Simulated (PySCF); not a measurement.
Ligand exchange on a metal centre used in film growth or etching (Sc Br-H). Isolated molecules, 0 K electronic values unless said otherwise.

The charge on the central atom (Mulliken) from two functionals at the same geometries (BP86-D3(BJ)/def2-SVP), both in PySCF: PBE-D3(BJ)/def2-TZVP and TPSSh-D3(BJ)/def2-TZVP. 

```
species                                 PBE-D3(BJ)/def2-TZVP (e)
--------------------------------------  ------------------------
0 of 3 Br replaced by H ([Sc(Br)3])                         0.99
1 of 3 Br replaced by H ([Sc(Br)2(H)])                      0.87
3 of 3 Br replaced by H                                     0.60
```

### Question
What does TPSSh-D3(BJ)/def2-TZVP give for each?

### Answer

- 0 of 3 Br replaced by H ([Sc(Br)3]): 1.09
- 1 of 3 Br replaced by H ([Sc(Br)2(H)]): 0.96
- 3 of 3 Br replaced by H: 0.66
Over these rows, drawn at random from the members with no instability flagged (it was tested for open shells, ions and some series alone), PBE minus TPSSh-D3(BJ): mean -0.09 e, from -0.11 e to -0.06 e.
